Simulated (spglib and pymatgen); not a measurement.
**NdGa4Co9: one structure**

A powder of NdGa₄Co₉ is tetragonal.

Simulated powder pattern, Cu Kα, λ = 1.54184 Å (kinematic, ideal powder, no thermal factors, no anomalous dispersion; the 18 strongest lines at most, above 1 %, up to 2θ = 90°):

```
2θ (°)  I/Imax (%)
------  ----------
27.03           13
31.69           13
34.51           38
35.29           29
35.55           27
38.12           61
38.83          100
46.36           46
46.53           11
47.18           62
47.58           62
48.35           13
49.41           15
50.96           11
55.73           20
58.27           11
75.02           15
83.34           19
```

Assign Miller indices and find the cell.

Centring I, a = b = 7.9867 Å, c = 11.7099 Å, α = β = γ = 90.00°. Lines: 27.03° (202), 31.69° (220), 34.51° (114), 35.29° (222), 35.55° (310), 38.12° (204), 38.83° (312), 46.36° (215), 46.53° (006), 47.18° (323), 47.58° (411), 48.35° (330), 49.41° (116), 50.96° (332), 55.73° (404), 58.27° (334), 75.02° (417), 83.34° (624). The structure behind the pattern has space group I4/mcm (No. 140); the lines alone need not fix it.

Coordinates from mp-1193230 of the Materials Project (computed, not measured). By spglib and pymatgen, symprec 0.01 Å.
